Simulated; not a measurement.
## 1T-GeClBr bilayer (like faces together) in a perpendicular field

Wanted: the out-of-plane response of the 1T-GeClBr bilayer (like faces together). A positive field points along +c.

Program: an electronic-structure code. Level of theory: plane-wave DFT, PBE-D3(BJ), built-in PAW, in the first sound run; inputs show where later runs differ. Results are calculated unless marked as measured.

Report form: the programs' logs are mostly left out.

## 1. The starting structure

The cell holds 6 atoms: 2 Br, 2 Ge and 2 Cl. Cell: a = 3.164 Å, b = 3.164 Å, c = 47.969 Å, α = 90.0°, β = 90.0°, γ = 120.0°. Regions: layer 1: 1T-GeClBr, 3 atoms (1 Br, 1 Ge and 1 Cl); layer 2: 1T-GeClBr, 3 atoms (1 Br, 1 Ge and 1 Cl). Vacuum lies along c.

## 2. Relaxation

The starting cell is a guess, so the in-plane lattice and the atoms are relaxed first, with the slab cut off from its images along the normal.

input.yaml

```yaml
crystal:
  lattice:
    - [3.16364, 0.0, 0.0]
    - [-1.58182, 2.7397926084, 0.0]
    - [0.0, 0.0, 47.9689877959]
  atoms:
    - { symbol: Br, position: [0.6666666667, 0.3333333333, 0.4117243433] }
    - { symbol: Ge, position: [0.0, 0.0, 0.4428789388] }
    - { symbol: Cl, position: [0.3333333333, 0.6666666667, 0.4676874566] }
    - { symbol: Br, position: [0.0, 0.0, 0.5882756567] }
    - { symbol: Ge, position: [0.3333333333, 0.6666666667, 0.5571210612] }
    - { symbol: Cl, position: [0.6666666667, 0.3333333333, 0.5323125434] }
  periodic: [true, true, false]
kpoints:
  mp_grid: { grid: [12, 12, 1] }
hamiltonian:
  xc: pbe
  dispersion: d3bj
scf:
  occupations: { method: fermi_dirac, width: 0.05 }
  convergence: { dr2_threshold: 1.0e-09 }
relax:
  f_tol: 0.004
  max_steps: 90
  cell: {}
output:
  write_potential: true
  write_density: true
  volumetric_format: npy
```

Command:

```
$ dft run input.yaml --threads 4 --pin off --max-ram 6144MiB --backend cpu --events-out ev --progress --plain --runs-dir out
```

Run time: 2.9 min. Hardware: 4 threads of Arm Neoverse V1, shared host; peak memory 1.1 GiB.

The steps of the relaxation:

```tsv
step	energy less that of the first step (eV)	largest force component (eV/Å)	volume (Å³)
1	0.0000	6.9120	415.78
2	-6.4355	3.5143	454.33
3	-9.0600	1.0631	497.63
4	-9.9478	0.3886	543.25
5	-10.2424	0.0794	590.34
6	-10.2520	0.0885	597.38
7	-10.2499	0.1211	595.77
8	-10.2540	0.0148	597.37
9	-10.2548	0.0056	597.61
10	-10.2549	0.0015	597.59
11*	-10.4223	0.0004	597.59
12	-10.4839	0.0298	619.79
13	-10.5071	0.0386	641.45
14	-10.5088	0.0100	647.17
15	-10.5088	0.0059	647.70
16	-10.5088	0.0013	647.75
17*	-10.5099	0.0013	647.75
```

Relaxation steps marked * repeat the geometry before them on a plane-wave basis chosen anew for their cell, so energy and pressure can jump there. Relaxation step 7 was tried and not accepted.

Forces are held to the 6 operations that the run works with; a distortion that breaks them can't arise in this run.

```tsv
cell as run	before	after	change
a (Å)	3.164	3.949	+24.8 %
b (Å)	3.164	3.949	+24.8 %
```

The atoms that moved most (Å, along periodic axes as changes of fractional coordinates times the final cell, across vacuum about the mean position):

```tsv
atom	dx	dy	dz	length
Br1	0.000	0.000	-0.345	0.345
Br4	0.000	0.000	0.345	0.345
Ge5	0.000	0.000	0.180	0.180
Ge2	0.000	0.000	-0.180	0.180
Cl3	0.000	0.000	0.068	0.068
Cl6	0.000	0.000	-0.068	0.068
```

Final coordinates:

```xyz
6
Lattice="3.9487 0.0000 0.0000 -1.9744 3.4197 0.0000 0.0000 0.0000 47.9690" Properties=species:S:1:pos:R:3
Br    1.9744    1.1399   19.4051
Ge    0.0000    0.0000   21.0643
Cl    0.0000    2.2798   22.5022
Br    0.0000    0.0000   28.5637
Ge    0.0000    2.2798   26.9047
Cl    1.9744    1.1399   25.4669
```

This step gave:

```
gap on the k-mesh : 2.523 eV
```

The lattice constant a goes from 3.164 to 3.949 Å.

## 3. Single point, field 0, start network

A sawtooth potential applies the field, turning back in the middle of the vacuum. With the dipole correction the typed value is the field outside the slab. The induced dipole is small, so the SCF threshold is tight.

The cell differs from the one that the last finished run ended in (c 47.969 → 27.159 Å).

input.yaml

```yaml
crystal:
  lattice:
    - [3.9487471133, 0.0, 0.0]
    - [-1.9743735567, 3.4197153133, 0.0]
    - [0.0, 0.0, 27.1585519829]
  atoms:
    - { symbol: Br, position: [0.6666666667, 0.3333333333, 0.331387329] }
    - { symbol: Ge, position: [0.0, 0.0, 0.3924803313] }
    - { symbol: Cl, position: [0.3333333333, 0.6666666667, 0.4454235036] }
    - { symbol: Br, position: [0.0, 0.0, 0.668612671] }
    - { symbol: Ge, position: [0.3333333333, 0.6666666667, 0.6075261833] }
    - { symbol: Cl, position: [0.6666666667, 0.3333333333, 0.5545855401] }
kpoints:
  mp_grid: { grid: [18, 18, 1] }
  band_path:
    path: [[0, 0, 0], [0.5, 0, 0], [0.33333333, 0.33333333, 0], [0, 0, 0]]
    npoints: 16
hamiltonian:
  xc: pbe
  dispersion: d3bj
scf:
  occupations: { method: fermi_dirac, width: 0.02585 }
  convergence: { dr2_threshold: 1.0e-10 }
efield:
  axis: 3
  dipole_correction: true
  ramp_position: 0.97
  ramp_width: 0.06
  amplitude: 0
output:
  dos: { projected: true, e_range: [-6, 5] }
  bader: true
  write_potential: true
  write_density: true
  volumetric_format: npy
  elf: true
```

It took 31 s on 4 threads; peak memory 0.92 GiB; 2.1 min of CPU time.

Numbers from this step:

| Property | Result |
| --- | --- |
| dipole along the normal | -0.001523 e·Å |
| gap along the path | 2.523 eV |
| smallest direct gap along the path | 2.831 eV |
| step between the vacuum levels | 0.02041 eV |
| ionisation energy, upper face | 6.599 eV |
| electron affinity, upper face | 4.076 eV |
| ionisation energy, lower face | 6.578 eV |
| gap, the smaller of path and mesh | 2.523 eV |

Running mean over a fixed 2.7 Å (it still follows the layers) of the planar mean; the ramp of the sawtooth is left out. Electron's electrostatic potential energy less the Fermi level against z:

z (Å), electron's electrostatic potential energy less the Fermi level (eV) and a bar from the least value:
```
      3.5       5.27 ##############################
      4.0       5.27 ##############################
      4.5       5.27 ##############################
      5.0       5.27 ##############################
      5.5       5.27 ##############################
      6.0       5.25 ##############################
      6.5       5.15 ##############################
      7.0       4.65 ############################
      7.5       2.88 #######################
      8.0       0.46 ################
      8.5      -1.24 ###########
      9.0      -2.77 #######
      9.5      -4.52 ##
     10.0      -5.05 
     10.5      -4.33 ##
     11.0      -4.06 ###
     11.5      -3.66 ####
     12.0      -1.97 #########
     12.5      -0.08 ##############
     13.0       1.28 ##################
     13.5       1.96 ####################
     14.0       1.61 ###################
     14.5       0.41 ################
     15.0      -1.31 ###########
     15.5      -3.21 #####
     16.0      -4.05 ###
     16.5      -4.15 ###
     17.0      -4.84 #
     17.5      -4.89 
     18.0      -3.32 #####
     18.5      -1.65 ##########
     19.0      -0.17 ##############
     19.5       2.12 #####################
     20.0       4.26 ###########################
     20.5       5.09 #############################
     21.0       5.25 ##############################
     21.5       5.28 ##############################
     22.0       5.29 ##############################
     22.5       5.29 ##############################
     23.0       5.29 ##############################
     23.5       5.29 ##############################
     24.0       5.29 ##############################
```

The density of states has structure finer than the step of the table below, so its rows give means over 0.2 eV, whole bins alone (the curve runs from -6 to 2.24 eV). Peaks (eV: height): -5.04: 15.1, -3.96: 11.2, -3.22: 6.86, -3.02: 25.9, -2.88: 14.1, -2.83: 27.2, -1.42: 14.0.

The density of states by energy, zero at the Fermi level of the run, which the smearing sets inside the gap; means over each step:

```tsv
energy (eV)	density of states (states/eV a cell)
-5.6	0
-5.4	0.573
-5.2	4.62
-5.0	6.54
-4.8	3.44
-4.6	4.57
-4.4	4.91
-4.2	6.61
-4.0	9.09
-3.8	7.45
-3.6	5.00
-3.4	3.69
-3.2	5.14
-3.0	12.7
-2.8	15.5
-2.6	6.70
-2.4	1.87
-2.2	0
-2.0	0.483
-1.8	2.87
-1.6	5.29
-1.4	10.2
-1.2	0.0533
-1.0	0
-0.8	0
-0.6	0
-0.4	0
-0.2	0
0.0	0
0.2	0
0.4	0
0.6	0
0.8	0
1.0	0
1.2	0.0562
1.4	0.445
1.6	0.632
1.8	1.29
2.0	2.68
```

Projected DOS per atom over height of the atomic layer and energy from the Fermi level. Layers: Br Ge Cl Cl Ge Br from below.

Ten even steps from '_' (0.00 states/eV) to '@' (4.20 states/eV), each cell a mean:
```
__--____::__
____________
____________
____________
____________
____________
____________
____________
____________
::..::::..::
::........::
____________
::________::
@@__++++__@@
==__----__==
..__----__..
::..++++..::
....----....
....::::....
....::::....
____________
____________
```
Columns: height of the atomic layer (Å) from 9 to 18.2 (not evenly spaced); rows upwards: energy from the Fermi level (eV) from -5.96 to 2.23.

The electronic bands at the labelled points (eV, zero at the Fermi level of the run, which the smearing sets inside the gap):

```tsv
point	band 25	band 26	band 27	band 28	band 29	band 30	band 31	band 32
Γ	-2.41	-2.41	-2.00	-1.61	1.22	1.28	2.50	2.50
halfway	-2.60	-2.56	-1.49	-1.39	1.88	2.10	2.96	3.02
M	-2.78	-2.71	-1.99	-1.88	2.12	2.27	3.21	3.33
halfway	-2.92	-2.83	-1.57	-1.54	2.66	2.74	3.11	3.13
K	-2.93	-2.86	-1.38	-1.35	2.92	2.96	3.17	3.24
halfway	-2.85	-2.61	-1.39	-1.31	2.35	2.52	2.68	2.73
Γ	-2.41	-2.41	-2.00	-1.61	1.22	1.28	2.50	2.50
```

Valence density in the ca plane at fractional y = 0.000, with atoms of Ge and Br within 0.2 Å of it. It is the smooth field of the valence electrons, not physical close to the nuclei.

Values in units of 1e0 e/Å³, 6 rows by 16 columns, each cell a mean:
```
0.0 0.0 0.0 0.0 0.0 0.0 0.0 0.1 4.8 4.0 0.1 0.0 0.0 0.0 0.0 0.5
0.0 0.0 0.0 0.0 0.0 0.0 0.1 0.2 0.2 0.2 0.1 0.0 0.0 0.1 0.1 0.2
0.0 0.0 0.0 0.0 0.0 0.0 0.1 0.3 0.1 0.1 0.2 0.1 0.1 0.3 0.2 0.1
0.0 0.0 0.0 0.0 0.0 0.0 0.1 0.2 0.1 0.1 0.2 0.1 0.1 0.2 0.2 0.1
0.0 0.0 0.0 0.0 0.0 0.0 0.0 0.1 0.5 0.4 0.1 0.0 0.0 0.1 0.1 0.3
0.0 0.0 0.0 0.0 0.0 0.0 0.0 0.1 9.5 7.9 0.1 0.0 0.0 0.0 0.0 0.6
```
Columns run along c (16.0 Å, from fractional 0.07 to 0.66 of the cell), rows up along a (3.9 Å). Atoms in or near the plane, at fractional coordinates: Ge at (0.39, 0.00).

ELF in the ca plane at fractional y = 0.000, with atoms of Ge and Br within 0.2 Å of it. It is the smooth field of the valence electrons, not physical close to the nuclei.

Ten even steps from '0' (0.00) to '9' (0.84), each cell a mean:
```
00000000000000000000134201442000000000001599
00000000000000000011124444431000000010001379
00000000000000001355533343323320002443111247
00000000000000014688863111257752004676323322
00000000000000125799985101478872015887433321
00000000000000024789984101378862005786433321
00000000000000013577753222235641003564222224
00000000000000000123323454422110001221101269
00000000000000000000134323541000000000001489
00000000000000000000134100452000000000001698
```
Columns run along c (16.0 Å, from fractional 0.07 to 0.66 of the cell), rows up along a (3.9 Å). Atoms in or near the plane, at fractional coordinates: Ge at (0.39, 0.00).

Electrostatic potential energy in the ca plane at fractional y = 0.000, with atoms of Ge and Br within 0.2 Å of it. With pseudopotentials it is smooth inside the atoms' cores, unlike the true potential.

Ten even steps from '0' (-44 eV) to '9' (4 eV), each cell a mean:
```
99999999999999999841013799999999999999600006
99999999999999999874346899999999999999851258
99999999999999999988778999999999999999988889
99999999999999999999999999999999999888999999
99999999999999988999999999999999988888899999
99999999999999988999999999999999998888899999
99999999999999999998889999999999999888999999
99999999999999999986567899999999999999875579
99999999999999999852125899999999999999710027
99999999999999999740003799999999999999500006
```
Columns run along c (16.0 Å, from fractional 0.12 to 0.71 of the cell; values clipped at the 3rd and 97th percentile), rows up along a (3.9 Å). Atoms in or near the plane, at fractional coordinates: Ge at (0.39, 0.00), Br at (0.67, 0.00).

The gap is 2.52 eV, with the valence edge 6.60 eV and the conduction edge 4.08 eV under the upper vacuum level.

## 4. Atoms held, field 0.1 V/Å

input.yaml, as its differences from that of step 3:

```diff
@@ -26,8 +26,6 @@
   dipole_correction: true
-  ramp_position: 0.97
-  ramp_width: 0.06
-  amplitude: 0
+  ramp_position: 0.9595
+  ramp_width: 0.081
+  amplitude: 0.1
 output:
-  dos: { projected: true, e_range: [-6, 5] }
-  bader: true
   write_potential: true
@@ -35,2 +33 @@
   volumetric_format: npy
-  elf: true
```

It took 25 s on 4 threads; peak memory 0.9 GiB; 99 s of CPU time.

The dipole is 0.0664 e·Å, 0.0679 e·Å from its value without field, and the gap 2.379 eV.

## 5. Atoms held, field -0.1 V/Å

input.yaml, as its differences from that of step 4:

```diff
@@ -28,3 +28,3 @@
   ramp_width: 0.081
-  amplitude: 0.1
+  amplitude: -0.1
 output:
```

Run time: 26 s. Hardware: 4 threads; peak memory 0.9 GiB.

The dipole is -0.0695 e·Å, -0.0679 e·Å from its value without field, and the gap 2.422 eV.

## 6. Single point, field 0.5 V/Å

input.yaml, as its differences from that of step 5:

```diff
@@ -26,5 +26,5 @@
   dipole_correction: true
-  ramp_position: 0.9595
-  ramp_width: 0.081
-  amplitude: -0.1
+  ramp_position: 0.8994
+  ramp_width: 0.2013
+  amplitude: 0.5
 output:
```

Run time: 26 s. Hardware: 4 threads; peak memory 0.91 GiB.

The dipole is 0.339 e·Å, 0.340 e·Å from its value without field, and the gap 1.688 eV.

## 7. Single point, field -0.3 V/Å

input.yaml, as its differences from that of step 6:

```diff
@@ -26,6 +26,8 @@
   dipole_correction: true
-  ramp_position: 0.8994
-  ramp_width: 0.2013
-  amplitude: 0.5
+  ramp_position: 0.9569
+  ramp_width: 0.0863
+  amplitude: -0.3
 output:
+  dos: { projected: true, e_range: [-6, 5] }
+  bader: true
   write_potential: true
@@ -33 +35,2 @@
   volumetric_format: npy
+  elf: true
```

The job ended after 35 s (4 threads; peak memory 0.9 GiB; 2.3 min of CPU time).

The dipole is -0.205 e·Å, -0.204 e·Å from its value without field, and the gap 2.081 eV.

## 8. Response, atoms held

This step: plane-wave DFT, PBE-D3(BJ), built-in PAW; response to a field along the normal, atoms held.

The dipoles give the slope, and the difference of two potentials shows where the field is screened.

This step gave:

| Item | Value |
| --- | --- |
| equivalent conductor thickness p/(ε₀AE) | 9.105 Å |
| distance between the outer atoms | 9.159 Å |

Dipole of the cell against applied field:

```tsv
applied field (V/Å)	dipole of the cell (e·Å)
-0.300	-0.205
-0.100	-0.0695
0.000	-0.00152
0.100	0.0664
0.500	0.339
```

Local field over the applied field, running mean. From the potentials at -0.1 and 0.1 V/Å; running mean over 2.5 Å. Local field over applied field against z:

```tsv
z (Å)	local field over applied field
4.5	0.999
5.0	0.998
5.5	0.993
6.0	0.977
6.5	0.936
7.0	0.843
7.5	0.699
8.0	0.529
8.5	0.358
9.0	0.215
9.5	0.128
10.0	0.0938
10.5	0.0886
11.0	0.110
11.5	0.160
12.0	0.249
12.5	0.369
13.0	0.472
13.5	0.515
14.0	0.493
14.5	0.406
15.0	0.286
15.5	0.184
16.0	0.122
16.5	0.0925
17.0	0.0890
17.5	0.113
18.0	0.181
18.5	0.308
19.0	0.474
19.5	0.646
20.0	0.802
20.5	0.913
21.0	0.968
21.5	0.990
22.0	0.997
22.5	0.999
23.0	1.000
```

Electrons, planar mean, per unit field. Table of induced electron density by z:

```tsv
z (Å)	induced electron density (e/Å³ per V/Å)
4.5	2.3e-6
5.0	8.4e-6
5.5	2.9e-5
6.0	9.8e-5
6.5	3.0e-4
7.0	8.6e-4
7.5	0.00211
8.0	0.00346
8.5	0.00225
9.0	9.7e-4
9.5	3.0e-4
10.0	-3.5e-4
10.5	-2.4e-4
11.0	3.0e-4
11.5	-4.9e-4
12.0	-0.00110
12.5	-0.00216
13.0	-0.00264
13.5	-4.3e-4
14.0	0.00212
14.5	0.00255
15.0	0.00145
15.5	7.5e-4
16.0	-1.1e-4
16.5	-4.5e-5
17.0	3.7e-4
17.5	-4.2e-6
18.0	-7.6e-4
18.5	-0.00167
19.0	-0.00341
19.5	-0.00264
20.0	-0.00117
20.5	-4.3e-4
21.0	-1.4e-4
21.5	-4.3e-5
22.0	-1.3e-5
22.5	-3.5e-6
23.0	-9.8e-7
```

The smaller of the gaps on the path and on the k-mesh, counted as 0 under 0.03 eV. The gap by applied field:

```tsv
applied field (V/Å)	gap (eV)
-0.300	2.08
-0.100	2.42
0.000	2.52
0.100	2.38
0.500	1.69
```

By hand: between -0.1 and 0.1 V/Å the dipole changes by 0.1359 e·Å, a slope of 0.6795 e·Å²/V. A perfect conductor of thickness t has p = ε₀AEt, so t = 180.95 × 0.6795 / 13.504 = 9.10 Å (e/ε₀ = 180.95 V·Å, A in Å²).

The induced dipole is that of a conductor 9.10 Å thick.

## 9. With spin-orbit coupling, k-mesh 12×12×1

This step: plane-wave DFT, PBE, fully relativistic PAW with spin-orbit coupling.

Heavy atoms split their bands by spin-orbit coupling, so this run uses fully relativistic files and two-component states.

input.yaml, as its differences from that of step 7:

```diff
@@ -13,3 +13,3 @@
 kpoints:
-  mp_grid: { grid: [18, 18, 1] }
+  mp_grid: { grid: [12, 12, 1] }
   band_path:
@@ -19,6 +19,9 @@
   xc: pbe
-  dispersion: d3bj
+  pseudopotentials: { kind: paw_fr }
+magnetization:
+  noncollinear: true
+  spin_orbit: true
 scf:
   occupations: { method: fermi_dirac, width: 0.02585 }
-  convergence: { dr2_threshold: 1.0e-10 }
+  convergence: { dr2_threshold: 1.0e-09 }
 efield:
@@ -26,8 +29,6 @@
   dipole_correction: true
-  ramp_position: 0.9569
-  ramp_width: 0.0863
-  amplitude: -0.3
+  ramp_position: 0.97
+  ramp_width: 0.06
+  amplitude: 0
 output:
-  dos: { projected: true, e_range: [-6, 5] }
-  bader: true
   write_potential: true
@@ -35,2 +36 @@
   volumetric_format: npy
-  elf: true
```

Wall time 2.1 min (4 threads); peak memory 2.4 GiB.

This step gave:

```
gap on the k-mesh                  : 2.458 eV
dipole along the normal            : -0.001527 e·Å
gap along the path                 : 2.457 eV
smallest direct gap along the path : 2.802 eV
step between the vacuum levels     : 0.02046 eV
ionisation energy, upper face      : 6.538 eV
electron affinity, upper face      : 4.082 eV
ionisation energy, lower face      : 6.518 eV
gap, the smaller of path and mesh  : 2.457 eV
```

Electronic bands along the path, in eV, zero at the Fermi level of the run, which the smearing sets inside the gap:

```tsv
point	band 53	band 54	band 55	band 56	band 57	band 58	band 59	band 60
Γ	-1.96	-1.96	-1.60	-1.60	1.20	1.20	1.26	1.26
halfway	-1.51	-1.50	-1.37	-1.36	1.86	1.86	2.08	2.08
M	-1.98	-1.98	-1.87	-1.87	2.10	2.10	2.25	2.25
halfway	-1.62	-1.59	-1.52	-1.49	2.61	2.65	2.72	2.75
K	-1.44	-1.40	-1.33	-1.30	2.88	2.91	2.92	2.99
halfway	-1.44	-1.39	-1.30	-1.26	2.28	2.39	2.48	2.50
Γ	-1.96	-1.96	-1.60	-1.60	1.20	1.20	1.26	1.26
```

The gap is 2.46 eV, with the valence edge 6.54 eV and the conduction edge 4.08 eV under the upper vacuum level.

[end of part 1 of 2]

[Logs are printed without paths, hosts, clocks, repeated set-up lines and the standing remarks that a program may print on its own settings, such as how far it seeks lower states.]

[Hosts, paths, dates, database ids (printed as entryN), source tags and the programs' standing remarks are cut or masked in the printed files.]

[Maps of the electrostatic potential energy from the program leave out the sawtooth potential of an applied field or a dipole correction, so their vacuum need not be flat; planar profiles and work functions include it.]

[The density of states shown here was stored with 400 of the rows of the run's finer table, so its peaks can read low, often by over a quarter, or be missed, and its means over a window can be off by a tenth or more.]
